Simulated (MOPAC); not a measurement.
MOPAC input (MNDO):

```
MNDO 1SCF CHARGE=-1 GEO-OK AUX(PRECISION=9) THREADS=1
H3BNa

B     0.01974300 1    0.02974700 1   -1.71195300 1
Na   -0.01462400 1   -0.02203400 1    1.26806900 1
H     1.21694800 1    0.03048900 1   -1.78254700 1
H    -0.57698100 1    1.06745600 1   -1.78521600 1
H    -0.57782100 1   -1.00430400 1   -1.82122500 1
```

Output:

```
 *******************************************************************************
 **                                                                           **
 **                              MOPAC v23.2.5                                **
 **                                                                           **
 *******************************************************************************
 ** MOPAC's Digital Object Identifier: https://doi.org/10.5281/zenodo.6511958 **
 **                                                                           **
 ** Please cite the open-source release paper for use of this MOPAC version:  **
 ** J. E. Moussa and J. J. P. Stewart (2026)                                  **
 ** MOPAC: An open-source semiempirical molecular orbital program             **
 ** J. Open Source Softw., 11(119), 8025, https://doi.org/10.21105/joss.08025 **
 *******************************************************************************

                              MNDO CALCULATION RESULTS

 *******************************************************************************
 *  MNDO       - The MNDO Hamiltonian to be used
 *  GEO-OK     - OVERRIDE INTERATOMIC DISTANCE AND OTHER SAFETY CHECKS
 *
 *
 *
 *                 CHARGE ON SYSTEM = -1
 *
 *
 *
 *  1SCF       - DO 1 SCF AND THEN STOP
 *  AUX        - OUTPUT AUXILIARY INFORMATION
 *******************************************************************************
MNDO 1SCF CHARGE=-1 GEO-OK AUX(PRECISION=9) THREADS=1
 H3BNa

   ATOM   CHEMICAL          X               Y               Z
  NUMBER   SYMBOL      (ANGSTROMS)     (ANGSTROMS)     (ANGSTROMS)

     1       B          0.01974300  *   0.02974700  *  -1.71195300  *
     2      Na         -0.01462400  *  -0.02203400  *   1.26806900  *
     3       H          1.21694800  *   0.03048900  *  -1.78254700  *
     4       H         -0.57698100  *   1.06745600  *  -1.78521600  *
     5       H         -0.57782100  *  -1.00430400  *  -1.82122500  *

          CARTESIAN COORDINATES

    NO.       ATOM           X           Y           Z

     1         B          0.0197      0.0297     -1.7120
     2        Na         -0.0146     -0.0220      1.2681
     3         H          1.2169      0.0305     -1.7825
     4         H         -0.5770      1.0675     -1.7852
     5         H         -0.5778     -1.0043     -1.8212

  H: (MNDO): M.J.S. DEWAR, W. THIEL, J. AM. CHEM. SOC., 99, 4899, (1977)
  B: (MNDO): M.J.S. DEWAR, M.L. MCKEE, J. AM. CHEM. SOC., 99, 5231, (1977)
 Na: (MNDO): J. J. P. STEWART, J. MOL. MOD., 10, 155-164 (2004)

           Empirical Formula: H3 B Na  =     5 atoms

      MOLECULAR POINT GROUP   :   C3v

      RHF CALCULATION, NO. OF DOUBLY OCCUPIED LEVELS = 4

 ALL CONVERGERS ARE NOW FORCED ON
 SHIFT=10, PULAY ON, CAMP-KING ON
 AND ITERATION COUNTER RESET

 -------------------------------------------------------------------------------
 MNDO 1SCF CHARGE=-1 GEO-OK AUX(PRECISION=9) THREADS=1
 H3BNa

     1SCF WAS SPECIFIED, SO BFGS WAS NOT USED
     SCF FIELD WAS ACHIEVED

                              MNDO CALCULATION
                                                       MOPAC v23.2.5 Linux

          FINAL HEAT OF FORMATION =         44.80099 KCAL/MOL =     187.44735 KJ/MOL

          COSMO AREA              =        117.94 SQUARE ANGSTROMS
          COSMO VOLUME            =        109.83 CUBIC ANGSTROMS

          IONIZATION POTENTIAL    =         -0.727682 EV
          HOMO LUMO ENERGIES (EV) =          0.728  3.700
          NO. OF FILLED LEVELS    =          4
          MOLECULAR WEIGHT        =         36.8235         POINT GROUP:  C3v

          MOLECULAR DIMENSIONS (Angstroms)

            Atom       Atom       Distance
            H     3   Na     2     3.29026
            H     4    H     5     2.07207
            H     4    H     3     1.67165

          SCF CALCULATIONS        =          1

   ATOM   CHEMICAL          X               Y               Z
  NUMBER   SYMBOL      (ANGSTROMS)     (ANGSTROMS)     (ANGSTROMS)

     1       B          0.01974300  *   0.02974700  *  -1.71195300  *
     2      Na         -0.01462400  *  -0.02203400  *   1.26806900  *
     3       H          1.21694800  *   0.03048900  *  -1.78254700  *
     4       H         -0.57698100  *   1.06745600  *  -1.78521600  *
     5       H         -0.57782100  *  -1.00430400  *  -1.82122500  *

                             CARTESIAN COORDINATES

   1    B        0.019743000     0.029747000    -1.711953000
   2   Na       -0.014624000    -0.022034000     1.268069000
   3    H        1.216948000     0.030489000    -1.782547000
   4    H       -0.576981000     1.067456000    -1.785216000
   5    H       -0.577821000    -1.004304000    -1.821225000

           Empirical Formula: H3 B Na  =     5 atoms

      MOLECULAR POINT GROUP   :   C3v

                  EIGENVALUES
 -15.35181  -7.37017  -7.37012   0.72768   3.69978   4.57235   4.57235   8.17014
   8.46690  11.94427  11.94430

              NET ATOMIC CHARGES AND DIPOLE CONTRIBUTIONS

  ATOM NO.   TYPE          CHARGE      No. of ELECS.   s-Pop       p-Pop
    1          B          -0.199867        3.1999     1.23169     1.96818
    2         Na          -0.536390        1.5364     1.50453     0.03186
    3          H          -0.087911        1.0879     1.08791
    4          H          -0.087912        1.0879     1.08791
    5          H          -0.087919        1.0879     1.08792
 DIPOLE           X         Y         Z       TOTAL
 POINT-CHG.    -0.015    -0.023     1.332     1.333
 HYBRID        -0.013    -0.020     1.186     1.186
 SUM           -0.029    -0.043     2.518     2.519

          ATOMIC ORBITAL ELECTRON POPULATIONS

     Atom    s        px        py        pz
    1  B   1.23169   0.74040   0.74036   0.48742
    2 Na   1.50453   0.00502   0.00502   0.02182
    3  H   1.08791
    4  H   1.08791
    5  H   1.08792

 **********************
 *                    *
 * JOB ENDED NORMALLY *
 *                    *
 **********************

 == MOPAC DONE ==
```

The dipole moment of an ion depends on the origin.

The geometry given is a B3LYP-D3(BJ)/def2-TZVP minimum.
